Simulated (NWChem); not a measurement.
CHAlFNO2; SMILES O=C=[N][Al]([OH])[F]

```xyz
7

Al    -0.0014    -0.9227     0.0000
F     -1.4656    -1.6846     0.0000
N      0.0295     0.8384     0.0000
C     -0.0092     2.0390     0.0000
O     -0.0369     3.2053     0.0000
O      1.3825    -1.8763     0.0000
H      2.2921    -1.5774     0.0000
```
Atoms are numbered in this order, from 1.

Computed with NWChem. Geometry: optimised at PBE0/def2-SVP. Total energies compare along this basis series because the functional is fixed.

| level | basis functions | energy (Ha) | highest occupied level (eV) | orbital gap (eV) | dipole (D) |
|---|---|---|---|---|---|
| TPSS/pcseg-1 | 93 | -586.3495 | -7.65 | 6.09 | 2.20 |
| TPSS/aug-pcseg-1 | 151 | -586.3755 | -7.65 | 5.79 | 2.03 |
| TPSS/pcseg-2 | 198 | -586.5910 | -7.63 | 6.07 | 2.10 |
| TPSS/STO-3G | 35 | -578.7030 | -2.75 | 6.38 | 2.23 |
| TPSS/def2-SVP | 93 | -586.0824 | -7.36 | 6.09 | 2.18 |
